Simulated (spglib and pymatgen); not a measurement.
**RbTbS₂ structure problem**

```yaml
crystal:
  lattice:
    - [2.04002, 1.17781, 7.65585]
    - [-2.04002, 1.17781, 7.65585]
    - [0.00000, -2.35561, 7.65585]
  atoms:
    - { symbol: Rb, position: [0.00000, 0.00000, 0.00000] }
    - { symbol: Tb, position: [0.50000, 0.50000, 0.50000] }
    - { symbol: S, position: [0.23098, 0.23098, 0.23098] }
    - { symbol: S, position: [0.76902, 0.76902, 0.76902] }
```

### Question
Compute the reciprocal basis b1, b2, b3 (a_i·b_j = 2π δ_ij).

### Answer
rows in 1/Å:
```
 1.5400   0.8891   0.2736
-1.5400   0.8891   0.2736
 0.0000  -1.7782   0.2736
```

Zone volume 2.247 Å⁻³.

### Question
How many irreducible k-points remain of a Γ-centred 12×12×12 mesh, with time reversal?

### Answer
189 of 1728.

Coordinates from mp-9365 of the Materials Project (computed, not measured). (spglib and pymatgen; tolerance 0.01 Å.)
